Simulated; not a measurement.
C$_{2}$HF$_{4}$, charge +1, singlet, at a GFN2-xTB geometry (a state made from the parent by changing its charge); WB97X/def2-SVP.

The input:
Input for the program:
```yaml
crystal:
  periodic: [false, false, false]
  atoms:
    - {symbol: F, position_ang: [1.21847854, -1.25912768, 0.18892919]}
    - {symbol: C, position_ang: [0.71699438, -0.14123909, -0.08720669]}
    - {symbol: F, position_ang: [1.52571455, 0.72625040, -0.50054188]}
    - {symbol: C, position_ang: [-0.77317531, 0.06414834, -0.15981613]}
    - {symbol: F, position_ang: [-1.45496355, -0.71136926, 0.66033986]}
    - {symbol: F, position_ang: [-1.13970605, 1.32584409, -0.04713228]}
    - {symbol: H, position_ang: [-1.00862588, -0.27183330, -1.23221713]}
basis:
  gaussian:
    orbitals: def2-SVP
hamiltonian:
  xc: {name: wB97X}
total_charge: 1
```

What the program printed (banner, timings and long lists left out):

```
Functional definition: wB97X
966 factors; their error is unknown
168 factors; integrals over basis functions are off by at most 4.0e-6 eV
mean field evaluation 1: about -12927.3922 eV, gradient 6.4e1 eV
mean field evaluation 2: about -12925.5322 eV, gradient 7.6e1 eV
mean field evaluation 4: about -12933.7327 eV, gradient 1.9e0 eV
mean field evaluation 8: about -12933.7422 eV, gradient 2.2e-2 eV
mean field evaluation 16: about -12933.7239 eV, gradient 4.5e-5 eV
mean field -12933.72390526 eV, -475.3055867255 hartree, gradient 3.6e-5 eV, S^2 0.000000; 0 other end points of the search recorded, 0 dependent functions left out
reference -12933.72389187 eV, -475.3055862331 hartree; 24, 24 occupied and 65, 65 virtual orbitals, 966 factors
Total energy: -12933.72389187 eV, -475.3055862331 hartree
```
